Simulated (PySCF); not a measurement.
Gas-phase reaction: 2 SiF3 ⇌ SiF4 + SiF2

Computed with PySCF and rigid-rotor harmonic-oscillator thermochemistry at 1 bar. The comparison is the NASA 1993 polynomial table, which mixes measured and estimated data. After a fit of one offset per element over all species, the range-separated, M06-2X, PBE0/def2-QZVP and CCSD(T)/def2-TZVPP enthalpies, where run, lie to one side of the table for SiF3 (+99 kJ/mol), SiF2 (-43 kJ/mol): a fault of the table's entry, another state or a shared error of the levels is possible; this was not checked at source. † marks an energy on the PBE0/def2-TZVP geometry and frequencies; other levels use their own. MP2 freezes the core. 6-31G* has spherical d functions here. Open shells (unrestricted): SiF3 (multiplicity 2); the rest are closed-shell singlets. For this reaction the table lies outside the span of B3LYP, CCSD(T), M06-2X, MP2, PBE0, r2SCAN, ωB97M-V, ωB97X-V in their largest bases here; which side is off was not settled. MP2 isn't extrapolated to the basis-set limit; its ΔH°(298 K) is -234.6 kJ in def2-SVP and -229.9 kJ in def2-TZVPP. The harmonic model lacks anharmonicity and excited electronic states, which grow with temperature; levels with a mode under 35 cm⁻¹ are left out. The table's entry may be an old estimate for SiF3, SiF2 (not checked at source).

```
level               ΔH°(298 K), kJ  minus table  ΔG°(600 K), kJ
------------------  --------------  -----------  --------------
table                        -32.1            -           -16.8
BLYP/def2-TZVP†             -229.0       -196.9          -213.8
HF/6-31G*                   -188.8       -156.7          -174.0
HF/def2-TZVP†               -164.9       -132.8          -149.7
M06-2X/def2-TZVP†           -229.5       -197.4          -214.3
MP2/def2-TZVPP†             -229.9       -197.8          -214.7
PBE/def2-SVP                -221.2       -189.1          -205.6
PBE0/def2-QZVP†             -214.4       -182.3          -199.2
PBE0/def2-SVP†              -224.3       -192.2          -209.1
PBE0/def2-TZVP              -215.4       -183.3          -200.2
ωB97M-V/def2-TZVP†          -266.4       -234.3          -251.2
ωB97X-V/def2-TZVP†          -241.9       -209.8          -226.7
```
